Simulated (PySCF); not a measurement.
The scaffold CF3-X carries different groups X. Gas-phase values, no solvent. Strings in code marks are SMILES.

The HOMO–LUMO gap from two functionals at the same geometries (B3LYP-D3(BJ)/def2-TZVP), both in PySCF: PBE-D3(BJ)/def2-TZVP and ωB97X-D3(BJ)/def2-TZVP. 

```tsv
species	ωB97X-D3(BJ)/def2-TZVP (eV)
X = H (`FC(F)F`)	17.87
X = methyl (`C(F)(C)(F)F`)	16.73
X = fluoro (`FC(F)(F)F`)	19.98
X = chloro	14.96
X = bromo (`FC(F)(F)Br`)	12.90
X = iodo (`FC(F)(F)I`)	10.83
X = hydroxy	15.82
X = germyl (`F[C](F)(F)[GeH3]`)	14.21
X = selanyl (`FC([SeH])(F)F`)	11.36
```

Task: What does PBE-D3(BJ)/def2-TZVP give for each?

Result: 
- X = H (`FC(F)F`): 10.58
- X = methyl (`C(F)(C)(F)F`): 9.75
- X = fluoro (`FC(F)(F)F`): 11.99
- X = chloro: 7.23
- X = bromo (`FC(F)(F)Br`): 5.69
- X = iodo (`FC(F)(F)I`): 4.20
- X = hydroxy: 8.35
- X = germyl (`F[C](F)(F)[GeH3]`): 7.45
- X = selanyl (`FC([SeH])(F)F`): 4.59
Over these rows, drawn at random from the members with no instability flagged (it was tested for open shells, ions and some series alone), PBE minus ωB97X-D3(BJ): mean -7.20 eV, from -7.99 eV to -6.63 eV.
